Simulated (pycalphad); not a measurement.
An equivalent pycalphad script:

```python
from pycalphad import Database, equilibrium, calculate, variables as v
import numpy as np
db = Database('COST507.tdb')
comps = ['AL', 'MG', 'VA']
phases = ['ALMG_BETA', 'ALMG_EPS', 'ALMG_GAMMA', 'FCC_A1', 'HCP_A3', 'LIQUID']
eq = equilibrium(db, comps, phases, {v.X('MG'): 0.0263, v.T: np.arange(1100, 349, -25), v.P: 101325, v.N: 1}, output=['HM', 'SM'])
```

CALPHAD calculation (pycalphad, COST 507 light-alloy database (1999)), 1 atm. The database dates from 1999; later assessments differ in places, in temperatures and in the compounds included. Phase fractions are per mole of atoms. Diffusion is slow at the low end, where real alloys seldom reach equilibrium.

Results at three of the temperatures:

```
T = 750.00 K, P = 101325 Pa, N = 1 mol of atoms
G = -28157 J/mol, H = 12541 J/mol, S = 54.26 J/(mol K)  (SER reference)
chemical potentials (J/mol): Al -27632, Mg -47617
phase             fraction      x(Al)      x(Mg)
FCC_A1              1.0000     0.9737     0.0263
```

```
T = 725.00 K, P = 101325 Pa, N = 1 mol of atoms
G = -26813 J/mol, H = 11796 J/mol, S = 53.25 J/(mol K)  (SER reference)
chemical potentials (J/mol): Al -26313, Mg -45336
phase             fraction      x(Al)      x(Mg)
FCC_A1              1.0000     0.9737     0.0263
```

```
T = 525.00 K, P = 101325 Pa, N = 1 mol of atoms
G = -17041 J/mol, H = 6114 J/mol, S = 44.10 J/(mol K)  (SER reference)
chemical potentials (J/mol): Al -16743, Mg -28071
phase             fraction      x(Al)      x(Mg)
FCC_A1              1.0000     0.9737     0.0263
```

Changes of the phase set, refined by bisection:

```tsv
T (°C)	phases above	phases below
648.3	liquid	fcc + liquid
622.3	fcc + liquid	fcc
157.6	fcc	ALMG_BETA + fcc
```

Database names, with the compositions (at.%) that they take in these runs: ALMG_BETA: Al 61 Mg 39. FCC_A1 is fcc.
